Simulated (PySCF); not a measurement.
Gas-phase reaction: 2 BI3 + 6 Cl = 3 I2 + 2 BCl3

Energies from PySCF, thermal terms from the rigid-rotor harmonic-oscillator model, ideal gas at 1 bar. † marks an energy on the PBE0/def2-TZVP geometry and frequencies; other levels use their own. MP2 and CCSD(T) freeze the core. Open shells (unrestricted): Cl (multiplicity 2, electronic degeneracy 6); the rest are closed-shell singlets. Spin-orbit splitting is ignored; it lowers the true energy and changes the entropy of Cl. I: scalar-relativistic def2 core potential, no spin-orbit coupling. MP2 isn't extrapolated to the basis-set limit; its ΔH°(298 K) is -1282.2 kJ in def2-SVP and -1340.0 kJ in def2-TZVPP. CCSD(T) isn't extrapolated to the basis-set limit; its ΔH°(298 K) is -1246.0 kJ in def2-SVP and -1289.1 kJ in def2-TZVPP. The harmonic model lacks anharmonicity and excited electronic states, which grow with temperature; levels with a mode under 35 cm⁻¹ are left out. Soft modes under 120 cm⁻¹ make the harmonic entropy rough for BI3.

```
level                ΔE electronic, kJ  ΔH°(298 K), kJ  ΔS°(298 K), J/K  ΔG°(1600 K), kJ
-------------------  -----------------  --------------  ---------------  ---------------
BLYP/def2-TZVP†                  -1383           -1378             -349             -788
CCSD(T)/def2-SVP†                -1252           -1246             -349             -657
CCSD(T)/def2-TZVPP†              -1295           -1289             -349             -700
M06-2X/def2-TZVP†                -1423           -1417             -349             -828
MP2/def2-TZVPP†                  -1346           -1340             -349             -751
PBE/def2-SVP                     -1462           -1456             -346             -872
PBE/def2-TZVP†                   -1457           -1451             -349             -861
PBE0/def2-TZVP                   -1409           -1403             -349             -814
r2SCAN/def2-TZVP†                -1415           -1409             -349             -819
ωB97M-V/def2-TZVP†               -1432           -1426             -349             -837
ωB97X-V/def2-TZVP†               -1407           -1401             -349             -811
```
ΔH° is lowest at PBE/def2-SVP and highest at CCSD(T)/def2-SVP†. No reference value is set beside these.
